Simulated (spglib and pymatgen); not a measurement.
## CrCoO$_{4}$ structure problem

```
CELL_PARAMETERS angstrom
      2.71707    -3.98461     0.00000
      2.71707     3.98461     0.00000
      0.00000     0.00000     5.86854
ATOMIC_POSITIONS crystal
  Cr 0.35898 0.64102 0.25000
  Cr 0.64102 0.35898 0.75000
  Co 0.00000 0.00000 0.50000
  Co 0.00000 0.00000 0.00000
  O  0.23580 0.76420 0.02613
  O  0.76420 0.23580 0.97387
  O  0.76420 0.23580 0.52613
  O  0.23580 0.76420 0.47387
  O  0.78519 0.74657 0.75000
  O  0.21481 0.25343 0.25000
  O  0.74657 0.78519 0.25000
  O  0.25343 0.21481 0.75000
```

**Question.** Give the reciprocal lattice vectors (with 2π) and the volume of the Brillouin zone.

**Answer.** rows in 1/Å:
```
 1.1562  -0.7884   0.0000
 1.1562   0.7884   0.0000
 0.0000   0.0000   1.0707
```

Zone volume 1.952 Å⁻³.

**Question.** How many irreducible k-points remain of a Γ-centred 10×10×8 mesh, with time reversal?

**Answer.** 155 of 800.

Coordinates from mp-18788 of the Materials Project (computed, not measured). (spglib and pymatgen; tolerance 0.01 Å.)
